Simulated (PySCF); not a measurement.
Gas-phase reaction: AlH3 + C3H6 (cyclic) → Al(CH3)3

Computed with PySCF and rigid-rotor harmonic-oscillator thermochemistry at 1 bar. † marks an energy on the PBE0/def2-TZVP geometry and frequencies; other levels use their own. CCSD(T) freezes the core. 6-31G* has spherical d functions here. All species are closed-shell singlets. B3LYP is the form with VWN-RPA correlation. AlH3: computed as isolated molecules; such fragments, hydroxides, amides, oligomers or adducts are transient or little studied in the gas. CCSD(T) isn't extrapolated to the basis-set limit.

M06-2X/def2-TZVP† gives ΔH°(298 K) = -248 kJ.

**Question.** What do CCSD(T)/def2-SVP†, PBE/def2-TZVP†, B3LYP/6-31G* give?

**Answer.** CCSD(T)/def2-SVP†: -207 kJ; PBE/def2-TZVP†: -236 kJ; B3LYP/6-31G*: -217 kJ. For scale, ΔH°(298 K) is -248 kJ at this level, -241 kJ at ωB97M-V/def2-TZVP†, and runs from -252 to -194 kJ over the 18 levels computed.
